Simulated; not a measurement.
# LuSF (R-3m): the host for defect calculations

Before any defect goes in: LuSF (R-3m) at rest, and how it screens a charge.

Program: an electronic-structure code. Level of theory: plane-wave PAW DFT, PBEsol; relaxation of the host's cell and atoms, in the first sound run; inputs show where later runs differ. Results are calculated unless marked as measured.

### Step 1. The starting structure

It takes space group R-3m (No. 166, trigonal). Conventional cell: a = 3.926 Å, b = 3.926 Å, c = 24.566 Å, α = 90.00°, β = 90.00°, γ = 120.00°. Nearest to Lu lie 6 S at 2.67 Å. Nearest to Lu lie 6 F at 2.27 Å and 2 S at 2.68 Å. Nearest to S lie 4 Lu at 2.67 to 2.68 Å. Nearest to F lie 3 Lu at 2.27 Å and 3 F at 2.27 Å. Farther neighbours and most contacts between anions are not listed.

### Step 2. Host cell relaxation

Lattice and positions are set free, within the symmetry that the program keeps.

cell/input.yaml

```yaml
crystal:
  lattice:
    - [1.9628764, 1.1332672, 8.1887763]
    - [-1.9628764, 1.1332672, 8.1887763]
    - [0.0, -2.2665344, 8.1887763]
  atoms:
    - { symbol: Lu, position: [1.0, 0.0, 0.0] }
    - { symbol: Lu, position: [0.5, 0.5, 0.5] }
    - { symbol: S, position: [0.60894203, 0.60894203, 0.60894203] }
    - { symbol: S, position: [0.39105797, 0.39105797, 0.39105797] }
    - { symbol: F, position: [0.8323716, 0.8323716, 0.8323716] }
    - { symbol: F, position: [0.1676284, 0.1676284, 0.1676284] }
basis:
  ecutwfc: 420
  xc_grid: 2
hamiltonian:
  xc: pbesol
kpoints:
  mp_grid: { grid: [8, 8, 8] }
scf:
  occupations: { method: fixed }
  max_iter: 100
relax:
  f_tol: 0.005
  max_steps: 60
  cell: {}
output:
  forces: true
  stress: true
checkpoint:
  write: "../cell.run"
  compress: false
  write_wavefunctions: false
  write_every: 100000
```

Started as:

```sh
$ dft run input.yaml --threads 32 --pin off --max-ram 84787MiB --backend cpu --events-out ev --progress --plain --runs-dir out
```

Numbers of over 12 decimals in the logs are rounded to 6 here.

Log:

```text
[... repeated set-up lines and file paths are left out, and long positions are rounded to six places ...]
basis.fft_grid_basis auto: the FFT boxes are laid along the combinations [[1, 0, -1], [0, 1, -1], [0, 0, 1]] of the cell's own vectors, 3.926, 3.926 and 8.497 Å long. The dense box has 27×27×60 points. [...]
Engine: dft, aarch64-unknown-linux-gnu
Pseudopotentials: kind: paw
Pseudopotential: Lu, paw, valence charge 25, recommended cutoff 420 eV (normal), Lu.paw
Pseudopotential: S, paw, valence charge 6, recommended cutoff 420 eV (normal), S.paw
Pseudopotential: F, paw, valence charge 7, recommended cutoff 420 eV (normal), F.paw
Functional definition: PBEsol
  exchange = pbesol_x
  correlation = pbesol_c
Crystal: 6 atoms, lattice volume = 109.294 Å³
Basis set: ecut = 420 eV, 2187 PW (Γ), FFT grids on a1−a3, a2−a3, a3, exchange–correlation on 54×54×120 points (8 copies of the dense FFT grid, shifted against one another)
Bands: 46, of which v1, the nominal top of the filled ones, is band 38 counted from 1 (37 counted from 0)
Symmetry: 12 space group operations
Space group: R-3m (ITA 166), of the structure as read, at distance tolerance 4.8e-5 Å
k-points: 65 of 512
Non-local potential: Lu, projectors of the file, l = 0: 3, l = 1: 2, l = 2: 2, l = 3: 3
Non-local potential: S, projectors of the file, l = 0: 2, l = 1: 2, l = 2: 2
Non-local potential: F, projectors of the file, l = 0: 2, l = 1: 2, l = 2: 1
PAW form: soft (Blöchl's): semilocal exchange-correlation on the pseudo side does not see the compensation charge
PAW frozen core: Lu, regenerated for the run's functional, and the local potential with it (the file was generated under x = pbe(κ = 0.804, μ = 0.219515), c = pbe(β = 0.066725))
PAW frozen core: S, regenerated for the run's functional, and the local potential with it (the file was generated under x = pbe(κ = 0.804, μ = 0.219515), c = pbe(β = 0.066725))
PAW frozen core: F, regenerated for the run's functional, and the local potential with it (the file was generated under x = pbe(κ = 0.804, μ = 0.219515), c = pbe(β = 0.066725))
PAW one-centre angular grid: Lu, 590 points (default); XC on 64 Gauss nodes
PAW one-centre angular grid: S, 110 points (default); XC on 64 Gauss nodes
PAW one-centre angular grid: F, 110 points (default); XC on 64 Gauss nodes
Initial density: superposition of atomic densities (neutral atoms: chi_scale 0, normalization atom), corrected by the library's trained network
Initial wavefunctions: pseudopotential atomic-orbital guess
Functional: x = pbesol(κ = 0.804, μ = 0.123457), c = pbesol(β = 0.046)
SCF iter   1: F=—  HF=-32605.513300 eV  |Δ(HF+E_count)|=         —  Δρ=1.07e-2  dr2=1.06e-1  Hψ=11364
preconditioner: auto → Resta (q_TF=auto, 2.568 Å⁻¹)  ε∞=5.7  [insulator: Δε(μ)=2.211 eV  Ē_g=13.902 eV  n_scr=30 (ndim 8)  ℏωp=30.1 eV  f_vac=0.080  ε∞_Penn≈5.7]
SCF iter   2: F=—  HF=-32605.480708 eV  |Δ(HF+E_count)|=   3.26e-2  Δρ=2.38e-3  dr2=8.79e-3  Hψ=6805
SCF iter   3: F=—  HF=-32605.479337 eV  |Δ(HF+E_count)|=   1.37e-3  Δρ=1.10e-3  dr2=1.69e-3  Hψ=5064
automatic band count: iteration 3 solves 45 bands in place of 46: the levels show a gap, and the empty bands left out lie too high to hold charge; the band table lists the bands solved (type scf.n_extra_bands for more)
SCF iter   4: F=—  HF=-32605.479297 eV  |Δ(HF+E_count)|=   3.96e-5  Δρ=4.17e-4  dr2=2.07e-4  Hψ=5043
SCF iter   5: F=—  HF=-32605.479166 eV  |Δ(HF+E_count)|=   1.31e-4  Δρ=2.53e-4  dr2=8.60e-5  Hψ=5941
SCF iter   6: F=—  HF=-32605.479095 eV  |Δ(HF+E_count)|=   7.04e-5  Δρ=6.90e-5  dr2=9.19e-6  Hψ=5048
SCF iter   7: F=—  HF=-32605.479098 eV  |Δ(HF+E_count)|=   2.62e-6  Δρ=4.34e-5  dr2=1.94e-6  Hψ=5663
SCF iter   8: F=—  HF=-32605.479096 eV  |Δ(HF+E_count)|=   1.93e-6  Δρ=1.58e-5  dr2=2.64e-7  Hψ=6737
SCF iter   9: F=-32605.479096 eV  HF=-32605.479096 eV  |Δ(HF+E_count)|=   1.85e-7  Δρ=5.33e-6  dr2=3.93e-8  Hψ=16289
SCF 1 converged in 9 iterations: F = -32605.479096 eV  dr2 = 3.93e-8
  greatest PAW one-centre occupation: 0.998 electrons in one spin orbital (limit 2), on the Lu atom at site 0 (counted from 0), in its partial waves of l = 0
relax step   1: F+E_penalty+E_count = -32605.47909593 eV  Δ(F+E_penalty+E_count) = +0.000e0 eV  max|allowed force component| = 6.406e-2 eV/Å  Δτ_max = 0.0000 Å  P = +0.274 GPa  Ω = 109.294 Å³  (9 SCF iters, dr2 threshold 1.00e-7 eV, accepted)
[... the SCF cycles and remarks between the steps are left out from here to the last step ...]
relax step   2: F+E_penalty+E_count = -32605.48089728 eV  Δ(F+E_penalty+E_count) = -1.801e-3 eV  max|allowed force component| = 1.392e-1 eV/Å  Δτ_max = 0.0214 Å  P = +0.240 GPa  Ω = 109.299 Å³  energy of the carried Pulay correction = -9.123e-6 eV  (7 SCF iters, dr2 threshold 6.00e-7 eV, accepted)
relax step   3: F+E_penalty+E_count = -32605.48469200 eV  Δ(F+E_penalty+E_count) = -3.795e-3 eV  max|allowed force component| = 6.861e-2 eV/Å  Δτ_max = 0.0195 Å  P = +0.064 GPa  Ω = 109.424 Å³  energy of the carried Pulay correction = -2.150e-4 eV  (6 SCF iters, dr2 threshold 6.00e-7 eV, accepted)
relax step   4: F+E_penalty+E_count = -32605.52095475 eV  Δ(F+E_penalty+E_count) = -3.626e-2 eV  max|allowed force component| = 4.607e-1 eV/Å  Δτ_max = 0.1989 Å  P = -1.469 GPa  Ω = 109.978 Å³  energy of the carried Pulay correction = -1.128e-3 eV  (10 SCF iters, dr2 threshold 2.94e-7 eV, accepted)
relax step   5: F+E_penalty+E_count = -32605.50300558 eV  Δ(F+E_penalty+E_count) = +1.795e-2 eV  max|allowed force component| = 6.687e-1 eV/Å  Δτ_max = 0.1934 Å  P = -2.653 GPa  Ω = 109.577 Å³  energy of the carried Pulay correction = -4.687e-4 eV  (8 SCF iters, dr2 threshold 6.00e-7 eV, rejected (line search))
relax step   6: F+E_penalty+E_count = -32605.56947061 eV  Δ(F+E_penalty+E_count) = -4.852e-2 eV  max|allowed force component| = 5.266e-2 eV/Å  Δτ_max = 0.0967 Å  P = -0.183 GPa  Ω = 108.032 Å³  energy of the carried Pulay correction = +2.101e-3 eV  (14 SCF iters, accepted)
relax step   7: F+E_penalty+E_count = -32605.57294303 eV  Δ(F+E_penalty+E_count) = -3.472e-3 eV  max|allowed force component| = 4.628e-3 eV/Å  Δτ_max = 0.0335 Å  P = +0.120 GPa  Ω = 107.474 Å³  energy of the carried Pulay correction = +3.037e-3 eV  (8 SCF iters, dr2 threshold 3.25e-7 eV, accepted)
relax step   8: F+E_penalty+E_count = -32605.57280679 eV  Δ(F+E_penalty+E_count) = +1.362e-4 eV  max|allowed force component| = 7.463e-3 eV/Å  Δτ_max = 0.0021 Å  P = -0.020 GPa  Ω = 107.622 Å³  energy of the carried Pulay correction = +2.789e-3 eV  (7 SCF iters, dr2 threshold 9.30e-8 eV, accepted)
relax step   9: F+E_penalty+E_count = -32605.57284851 eV  Δ(F+E_penalty+E_count) = -4.172e-5 eV  max|allowed force component| = 2.897e-4 eV/Å  Δτ_max = 0.0011 Å  P = +0.001 GPa  Ω = 107.607 Å³  energy of the carried Pulay correction = +2.813e-3 eV  (7 SCF iters, dr2 threshold 3.48e-9 eV, accepted)
relax step  10: F+E_penalty+E_count = -32605.57043643 eV  Δ(F+E_penalty+E_count) = +2.412e-3 eV  max|allowed force component| = 3.661e-4 eV/Å  Δτ_max = 0.0000 Å  P = -0.037 GPa  Ω = 107.607 Å³  stress off target by 5.98e-2 GPa  SCF on the basis re-selected at this cell (its energy is not comparable with the rows above)  (7 SCF iters)
relax step  11: F+E_penalty+E_count = -32605.57052659 eV  Δ(F+E_penalty+E_count) = -9.015e-5 eV  max|allowed force component| = 3.236e-4 eV/Å  Δτ_max = 0.0009 Å  P = -0.000 GPa  Ω = 107.561 Å³  energy of the carried Pulay correction = +7.630e-5 eV  (8 SCF iters, dr2 threshold 8.95e-9 eV, accepted)
iter 1 solved again at ethr=6.07e-8 eV; its pass at ethr=3.10e-3 eV (dr2=4.61e-5 eV) is discarded
SCF iter   1: F=—  HF=-32605.570578 eV  |Δ(HF+E_count)|=         —  Δρ=4.18e-6  dr2=4.96e-9  Hψ=23690
eigensolver tolerance schedule: the retry pair's looser diagonalisation over-reported the residual by 9299.80 of it (diagonalisation noise at 0.22 of the residual, at the tolerance the schedule requests for it); [...]
SCF iter   2: F=—  HF=-32605.570479 eV  |Δ(HF+E_count)|=   9.87e-5  Δρ=2.20e-6  dr2=1.27e-9  Hψ=10387
SCF iter   3: F=—  HF=-32605.570479 eV  |Δ(HF+E_count)|=  5.42e-10  Δρ=1.44e-6  dr2=4.73e-10  Hψ=5173
SCF iter   4: F=—  HF=-32605.570479 eV  |Δ(HF+E_count)|=  6.37e-10  Δρ=6.80e-7  dr2=1.27e-10  Hψ=4299
SCF iter   5: F=-32605.570479 eV  HF=-32605.570479 eV  |Δ(HF+E_count)|=  1.56e-10  Δρ=9.74e-8  dr2=1.15e-11  Hψ=16077
SCF 12 converged in 5 iterations: F = -32605.570479 eV  dr2 = 1.15e-11
relax step  12: F+E_penalty+E_count = -32605.57047918 eV  Δ(F+E_penalty+E_count) = +4.740e-5 eV  max|allowed force component| = 3.209e-4 eV/Å  Δτ_max = 0.0000 Å  P = -0.001 GPa  Ω = 107.561 Å³  stress off target by 2.34e-3 GPa  SCF on the basis re-selected at this cell (its energy is not comparable with the rows above)  (5 SCF iters)
basis re-selected at this cell: Δ(F+E_penalty+E_count) = +4.740e-5 eV, ΔP = -0.001 GPa vs the last step (what re-selecting the basis moved, of the pressure what is left beyond the Pulay correction that the steps carried, after the strain that the cell walked [...]
SCF converged after 5 iterations
Free energy (F): -32605.570479 eV
Harris-Foulkes:  -32605.570479 eV  (|F-HF|=3.64e-12)
Internal energy: -32605.570479 eV  (E = F + TS)
E sigma→0 (E₀):  -32605.570479 eV
Fermi energy:    9.470049 eV
--- Per-component energies (eV) ---
  E_band       = -145.444178
  E_kinetic    = 1465.642959
  E_local      = -16771.670030  (includes V_loc(G=0)·N_el)
  E_nonlocal   = 1369.176743
  E_hartree    = 7063.918184
  E_xc         = -785.049576
  E_vxc        = -896.004415  (∫ρ·V_xc dr)
  E_paw        = -16065.891620  (= ΣΔE_a)
  E_vpaw       = 559.569960  (= ΣTr[D̂ρ^β])
  E_aug_tail   = 0.004122  (compensation charges beyond the density's cutoff)
  E_ewald      = -8884.294381
  E_core_change = 2.593119  (= ΣΔE_core)
  E_smearing   = -0.000000  (= −TS)
  E_closure    = 0.000000  (closes the sum)
  Σ components = -32605.570479   (vs F -32605.570479, Δ=0.00e0)
--- Forces (eV/Å), atoms counted from 1 ---
  atom   1  Lu     0.00000000    -0.00000000     0.00000000
  atom   2  Lu    -0.00000000     0.00000000     0.00000000
  atom   3  S     -0.00000000     0.00000000     0.00032093
  atom   4  S      0.00000000    -0.00000000    -0.00032093
  atom   5  F      0.00000000     0.00000000    -0.00022871
  atom   6  F     -0.00000000    -0.00000000     0.00022871
  max |Σ_I F_I| component: 4.63e-18 eV/Å
--- Stress (GPa, compression-positive) ---
       -0.002337       0.000000      -0.000000
        0.000000      -0.002337       0.000000
       -0.000000       0.000000       0.001414
  P = ⅓ Tr σ = -0.0011 GPa (-0.011 kbar)
--- Relaxed structure (10 steps of the walk, 9 accepted, 2 SCFs on fresh bases) ---
  F+E_penalty+E_count = -32605.57047918 eV   max|allowed force component| = 3.209e-4 eV/Å   (the final SCF, on the basis selected at the relaxed cell)
  cell:  # Å, volume = 107.5615 Å³
    - [1.941715, 1.121050, 8.235594]
    - [-1.941715, 1.121050, 8.235594]
    - [0, -2.242100, 8.235594]
  atoms:
    - { symbol: Lu, position: [1.000000, 5.551115123125783e-17, 1.1102230246251565e-16] }
    - { symbol: Lu, position: [0.5, 0.5, 0.5] }
    - { symbol: S, position: [0.608798, 0.608798, 0.608798] }
    - { symbol: S, position: [0.391202, 0.391202, 0.391202] }
    - { symbol: F, position: [0.817770, 0.817770, 0.817770] }
    - { symbol: F, position: [0.182230, 0.182230, 0.182230] }
```

The job ended after 13 s (32 threads of Arm Neoverse V2, shared host; peak memory 0.97 GiB; 5.2 min of CPU time).

Step by step:

| step | energy less that of the first step (eV) | largest force component (eV/Å) | pressure (GPa) | volume (Å³) |
| --- | --- | --- | --- | --- |
| 1 | 0.0000 | 0.0641 | 0.27 | 109.29 |
| 2 | -0.0018 | 0.1392 | 0.24 | 109.30 |
| 3 | -0.0056 | 0.0686 | 0.06 | 109.42 |
| 4 | -0.0419 | 0.4607 | -1.47 | 109.98 |
| 5 | -0.0239 | 0.6687 | -2.65 | 109.58 |
| 6 | -0.0904 | 0.0527 | -0.18 | 108.03 |
| 7 | -0.0938 | 0.0046 | 0.12 | 107.47 |
| 8 | -0.0937 | 0.0075 | -0.02 | 107.62 |
| 9 | -0.0938 | 0.0003 | 0.00 | 107.61 |
| 10 | -0.0913 | 0.0004 | -0.04 | 107.61 |
| 11 | -0.0914 | 0.0003 | 0.00 | 107.56 |
| 12* | -0.0914 | 0.0003 | 0.00 | 107.56 |

Relaxation steps marked * repeat the geometry before them on a plane-wave basis chosen anew for their cell, so energy and pressure can jump there. The log counts 2 steps on a newly chosen plane-wave basis, not all of them marked here; energy and pressure can jump at such steps. Relaxation step 5 was tried and not accepted.

Forces are held to the 12 operations that the run works with; a distortion that breaks them can't arise in this run.

| conventional cell, symmetrised | before | after | change |
| --- | --- | --- | --- |
| a (Å) | 3.926 | 3.883 | -1.1 % |
| b (Å) | 3.926 | 3.883 | -1.1 % |
| c (Å) | 24.566 | 24.707 | +0.6 % |
| volume (Å³/atom) | 18.22 | 17.93 | -1.6 % |

The atoms that moved most (Å, as changes of fractional coordinates times the final cell):

| atom | dx | dy | dz | length |
| --- | --- | --- | --- | --- |
| F5 | 0.000 | 0.000 | -0.361 | 0.361 |
| F6 | 0.000 | 0.000 | 0.361 | 0.361 |

Final coordinates:

```xyz
6
Lattice="1.9417 1.1210 8.2356 -1.9417 1.1210 8.2356 0.0000 -2.2421 8.2356" Properties=species:S:1:pos:R:3 pbc="T T T"
Lu    1.9417    1.1210    8.2356
Lu    0.0000    0.0000   12.3534
S     0.0000    0.0000   15.0415
S     0.0000    0.0000    9.6653
F     0.0000    0.0000   20.2045
F     0.0000    0.0000    4.5023
```

Numbers from this step:

```yaml
pressure: -0.001087 GPa
```

The relaxation ends with a largest force component of 3.2e-4 eV/Å and a pressure of 0.00 GPa.

(Part 1 of 2 ends here.)

[Logs are printed without paths, hosts, clocks, repeated set-up lines and the standing remarks that a program may print on its own settings, such as how far it seeks lower states.]

[Hosts, paths, dates, database ids (printed as entryN), source tags and the programs' standing remarks are cut or masked in the printed files.]

[Runs of the host that timed out are not shown.]

[For some hosts the program warned that the k-mesh of the response run may be too coarse for force constants and the static dielectric constant; such warnings are not always shown.]
